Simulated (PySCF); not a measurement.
A small calculation by hand: entropy of an ideal gas

In(OH)2(NH2) (H₄InNO₂), SMILES [NH2][In]([OH])[OH].

Geometry: B3LYP-D3(BJ)/def2-SVP. The def2 effective core potentials stand for the cores of In; spin–orbit coupling is left out. The values are those of a single conformer.

B3LYP-D3(BJ)/def2-SVP (PySCF) gives the harmonic wavenumbers 110, 128, 138, 186, 239, 285, 478, 580, 604, 622, 784, 821, 842, 1530, 3502, 3599, 3819, 3823 cm⁻¹ and the rotational temperatures 0.2416, 0.2123, 0.1135 K. The molar mass is 164.86 g/mol, the symmetry number 1, the spin multiplicity 1.

### Question
Work out the entropy at 298.15 K and 1 atm in the rigid-rotor, harmonic-oscillator model.

### Answer

Translation (Sackur–Tetrode at 1 atm): S = R[1.5 ln M + 2.5 ln T − 1.16487] = 172.4 J/(mol K).
Rotation: q = (√π/σ) T^1.5/√(θA θB θC) = 120000, S = R[ln q + 3/2] = 109.7 J/(mol K).
Vibration: with u = 1.4388 ν/T, each mode gives R[u/(e^u − 1) − ln(1 − e^−u)]:
| ν (cm⁻¹) | modes | u | S (J/(mol K)) |
|---|---|---|---|
| 110 | 1 | 0.53 | 13.68 |
| 128 | 1 | 0.62 | 12.45 |
| 138 | 1 | 0.67 | 11.85 |
| 186 | 1 | 0.90 | 9.49 |
| 239 | 1 | 1.15 | 7.57 |
| 285 | 1 | 1.38 | 6.29 |
| 478 | 1 | 2.31 | 2.99 |
| 580 | 1 | 2.80 | 2.03 |
| 604 | 1 | 2.91 | 1.85 |
| 622 | 1 | 3.00 | 1.73 |
| 784 | 1 | 3.78 | 0.92 |
| 821 | 1 | 3.96 | 0.80 |
| 842 | 1 | 4.06 | 0.74 |
| 1530 | 1 | 7.38 | 0.04 |
The stiffer modes add less than 0.005 each. Sum 72.4 J/(mol K).
Spin: R ln 1 = 0.0 J/(mol K).
Total 354.5 J/(mol K); the program's own thermochemistry gives 354.5. Translation makes up 49 % and vibration 20 %. Anharmonicity, hindered rotation and orbital degeneracy are left out.
